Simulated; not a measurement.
Worked example: self-consistent single point of a sheet of TePd (2 atoms in the cell) in the unnamed code.

Level of theory: PBE-D4 (plane waves, PAW; the unnamed code).

```yaml
crystal:
  lattice:
    - [4.68993, 0.00000, 0.00000]
    - [-2.34497, 4.06160, 0.00000]
    - [0.00000, 0.00000, 14.00000]
  atoms:
    - { symbol: Pd, position: [0.66667, 0.33333, 0.50000] }
    - { symbol: Te, position: [0.33333, 0.66667, 0.50000] }
```

Reference input (self-consistent single point, DFT, PBE, plane waves, default PAW files): kpoints.mp_grid.grid = 8 8 1; hamiltonian.xc = pbe; hamiltonian.pseudopotentials = {kind: paw} (the program's default PAW files); scf.occupations.method = methfessel_paxton; scf.occupations.width = 0.1 eV. This run's input differs from it in these lines:

```diff
@@ -12,2 +12,3 @@
   xc: pbe
+  dispersion: d4
   pseudopotentials: { kind: paw }
```

Output, abridged:

```
SCF iter   1: F=—  HF=-13952.280559 eV  |F-HF|=—  |Δ(HF+E_count)|=         —  Δρ=6.99e-3  dr2=1.72e-1  ethr=1.77e-3  ⟨swp⟩=7.5  Hψ=1149  notcnv=0
all-band conjugate gradients solve this SCF's bands
preconditioner: auto → LDOS
SCF iter   2: F=—  HF=-13952.256959 eV  |F-HF|=—  |Δ(HF+E_count)|=   2.36e-2  S|Δr|=    0.00e0  Δρ=4.61e-3  dr2=6.97e-2  ethr=5.07e-4  ⟨swp⟩=2.0  Hψ=408  notcnv=0  defer=2
   [... lines left out ...]
SCF iter   7: F=—  HF=-13952.248644 eV  |F-HF|=—  |Δ(HF+E_count)|=   1.06e-4  S|Δr|=    0.00e0  Δρ=3.90e-5  dr2=4.60e-6  ethr=1.45e-7  ⟨swp⟩=2.0  Hψ=317  notcnv=0  defer=2
SCF iter   8: F=—  HF=-13952.248648 eV  |F-HF|=—  |Δ(HF+E_count)|=   3.87e-6  S|Δr|=    0.00e0  Δρ=1.29e-5  dr2=6.53e-7  ethr=1.35e-8  ⟨swp⟩=2.0  Hψ=335  notcnv=0  defer=2
SCF iter   9: F=-13952.248649 eV  HF=-13952.248649 eV  |F-HF|=3.85e-8  |Δ(HF+E_count)|=   4.27e-7  S|Δr|=    0.00e0  Δρ=6.02e-6  dr2=8.16e-8  ethr=2.94e-10  ⟨swp⟩=6.7  Hψ=1034  notcnv=0
SCF 1 converged in 9 iterations: F = -13952.248649 eV  dr2 = 8.16e-8
Stability not checked (fill_not_monotonic)
Free energy (F): -13952.248649 eV
Internal energy: -13952.246322 eV  (E = F + TS)
E sigma→0 (E₀):  -13952.248067 eV
Entropy (-TS):   -0.002326 eV (-1.163 meV/atom)
Fermi energy:    -2.413104 eV
--- Forces (eV/Å), atoms counted from 1 ---
  atom   1  Pd    -0.00000000     0.00000000     0.00000000
  atom   2  Te     0.00000000    -0.00000000    -0.00000000
--- Stress (GPa, compression-positive) ---
       -2.782296       0.000000       0.000000
        0.000000      -2.782296      -0.000000
        0.000000      -0.000000      -0.003204
  P = ⅓ Tr σ = -1.8559 GPa (-18.559 kbar)
  The stress holds the Pulay correction. Without it, at fixed plane waves, as pw.x and ABINIT print it: P = -1.8629 GPa
```

The run converged in 9 iterations. 

The starting cell was generated: these elements placed on a structure prototype, without a prior relaxation; it need not be a known phase or ordering of this composition. Spin-orbit coupling is off. Spin polarisation is off.

Keys are those of the unnamed code.
